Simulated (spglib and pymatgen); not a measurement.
A powder of Ho(Mo₃S₄)₂ is trigonal.

Simulated powder pattern, Cu Kα, λ = 1.54184 Å (kinematic, ideal powder, no thermal factors, no anomalous dispersion; the 18 strongest lines at most, above 1 %, up to 2θ = 90°):

```json
[
 {"2θ (°)": "13.68", "I/Imax (%)": "82"},
 {"2θ (°)": "19.32", "I/Imax (%)": "85"},
 {"2θ (°)": "19.47", "I/Imax (%)": "73"},
 {"2θ (°)": "23.62", "I/Imax (%)": "29"},
 {"2θ (°)": "23.87", "I/Imax (%)": "37"},
 {"2θ (°)": "30.79", "I/Imax (%)": "27"},
 {"2θ (°)": "30.98", "I/Imax (%)": "88"},
 {"2θ (°)": "33.96", "I/Imax (%)": "71"},
 {"2θ (°)": "41.56", "I/Imax (%)": "66"},
 {"2θ (°)": "42.01", "I/Imax (%)": "100"},
 {"2θ (°)": "44.14", "I/Imax (%)": "74"},
 {"2θ (°)": "44.35", "I/Imax (%)": "42"},
 {"2θ (°)": "46.56", "I/Imax (%)": "100"},
 {"2θ (°)": "51.05", "I/Imax (%)": "23"},
 {"2θ (°)": "60.72", "I/Imax (%)": "35"},
 {"2θ (°)": "64.14", "I/Imax (%)": "25"},
 {"2θ (°)": "71.69", "I/Imax (%)": "24"},
 {"2θ (°)": "79.83", "I/Imax (%)": "21"}
]
```

Problem. Index the lines and give the lattice centring and cell parameters.

Solution. Centring R, a = b = 9.121 Å, c = 11.300 Å, α = β = 90.00°, γ = 120.00°. Lines: 13.68° (1 0 -1 1), 19.32° (0 1 -1 2), 19.47° (1 1 -2 0), 23.62° (0003), 23.87° (0 2 -2 1), 30.79° (1 1 -2 3)+(2 -1 -1 3), 30.98° (3 -1 -2 1)+(2 1 -3 1), 33.96° (3 -2 -1 2)+(1 2 -3 2), 41.56° (0 1 -1 5), 42.01° (4 -3 -1 1)+(1 3 -4 1), 44.14° (2 1 -3 4)+(3 -1 -2 4), 44.35° (3 1 -4 2)+(4 -1 -3 2), 46.56° (4 -2 -2 3)+(2 2 -4 3), 51.05° (5 -2 -3 1)+(3 2 -5 1), 60.72° (3 2 -5 4)+(5 -2 -3 4), 64.14° (4 -2 -2 6)+(2 2 -4 6), 71.69° (6 0 -6 0), 79.83° (1 5 -6 5)+(6 -5 -1 5). The structure behind the pattern has space group R-3, hexagonal axes (No. 148); the lines alone need not fix it.

The structure is the DFT-relaxed one (GGA, GGA+U or r2SCAN) of Materials Project entry mp-36662. By spglib and pymatgen, symprec 0.01 Å.
